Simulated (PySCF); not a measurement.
Gas-phase reaction: 4 SiH3 + 3 Cl2 = 2 H3SiSiCl3 + 3 H2

Computed with PySCF and rigid-rotor harmonic-oscillator thermochemistry at 1 bar. † marks an energy on the PBE0/def2-TZVP geometry and frequencies; other levels use their own. MP2 freezes the core. 6-31G* has spherical d functions here. Open shells (unrestricted): SiH3 (multiplicity 2); the rest are closed-shell singlets. B3LYP is the form with VWN-RPA correlation. H3SiSiCl3: computed as isolated molecules; such fragments, hydroxides, amides, oligomers or adducts are transient or little studied in the gas. MP2 isn't extrapolated to the basis-set limit.

```csv
level,"ΔH°(298 K), kJ"
B3LYP/6-31G*,___
B3LYP/def2-TZVP†,-1566
M06-2X/def2-TZVP†,-1662
MP2/def2-TZVPP†,___
PBE/def2-SVP,___
PBE0/def2-SVP†,-1637
```

What belongs in the gaps?


- B3LYP/6-31G*, ΔH°(298 K), kJ: -1578
- MP2/def2-TZVPP†, ΔH°(298 K), kJ: -1735
- PBE/def2-SVP, ΔH°(298 K), kJ: -1596
